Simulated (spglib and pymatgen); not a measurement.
PrMgSn in I4/mmm

Space group I4/mmm (No. 139); a = 4.529 Å, b = 4.529 Å, c = 16.297 Å, α = 90.00°, β = 90.00°, γ = 90.00°

```json
[
 {"atom": "Pr", "site": "4e", "symmetry": "4mm", "x": "0.0000", "y": "0.0000", "z": "0.3351"},
 {"atom": "Mg", "site": "4c", "symmetry": "mmm.", "x": "0.0000", "y": "0.5000", "z": "0.0000"},
 {"atom": "Sn", "site": "4e", "symmetry": "4mm", "x": "0.0000", "y": "0.0000", "z": "0.1321"}
]
```

Question: What layers does a cut along (100) meet, and what is the surface unit cell?

Answer: Surface mesh 4.529 Å × 16.297 Å, angle 90.0°, area 73.81 Å². The stacking repeats (up to a lateral shift) every 2.265 Å. Layers (atoms within 0.1 Å grouped), per mesh:

| layer | height (Å) | atoms | gap to next (Å) |
|---|---|---|---|
| 1 | 0.00 | Mg2 Pr2 Sn2 | 2.26 |

Structure: Materials Project mp-1071863, relaxed with DFT. (spglib and pymatgen; tolerance 0.01 Å.)
